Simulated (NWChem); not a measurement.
System: CH3ClO3Si; SMILES O[Si]1(Cl)OCO1

```xyz
9

O      1.9008    -0.4487     0.0000
Si     0.3043    -0.0397     0.0000
Cl    -0.6832    -1.8297     0.0000
O     -0.2469     1.1128    -1.1184
C     -0.6924     1.9015     0.0000
O     -0.2469     1.1128     1.1184
H      2.5142     0.3085     0.0000
H     -0.2077     2.9048     0.0000
H     -1.8014     2.0062     0.0000
```
Atoms are numbered in this order, from 1.

Computed with NWChem. Pople sets run with spherical d functions. Coordinates come from a PBE-D3(BJ)/def2-SVP optimisation. Solvent water, SMD (1 M gas to 1 M solution), gas-phase geometry. Reactions with the solvent are ignored.

What does the run give for B3LYP/6-311++G**? Quantities: solvation free energy (kcal/mol); cavity-dispersion-structure term (kcal/mol); dipole in solution (D).

The solvation free energy (kcal/mol) is -9.6, the cavity-dispersion-structure term (kcal/mol) comes out as 2.2 and the dipole in solution (D) comes out as 3.01.
